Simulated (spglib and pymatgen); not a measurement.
Space group R-3m, hexagonal axes (No. 166); a = 8.833 Å, b = 8.833 Å, c = 12.919 Å, α = 90.00°, β = 90.00°, γ = 120.00°

| atom | site | symmetry | x | y | z |
|---|---|---|---|---|---|
| Er | 6c | 3m | 0.0000 | 0.0000 | 0.3357 |
| Zn | 18h | .m | 0.0086 | 0.5043 | 0.1531 |
| Zn | 6c | 3m | 0.0000 | 0.0000 | 0.0999 |
| Zn | 9d | .2/m | 0.5000 | 0.5000 | 0.5000 |
| Zn | 18f | .2 | 0.0000 | 0.2973 | 0.0000 |

Problem. Decompose the zone-centre vibrations into irreducible representations and say which are IR or Raman active.

Solution. Point group -3m, 19 atoms in the primitive cell, 57 modes. Γ = 5A1g + 3A2g + 8Eg + 3A1u + 8A2u + 11Eu. Acoustic: A2u + Eu. IR active: 7A2u + 10Eu. Raman active: 5A1g + 8Eg. Silent: 3A2g + 3A1u. (Labels as in phonopy's character tables, standard setting.)

Structure: Materials Project mp-30963, relaxed with DFT. By spglib and pymatgen, symprec 0.01 Å.
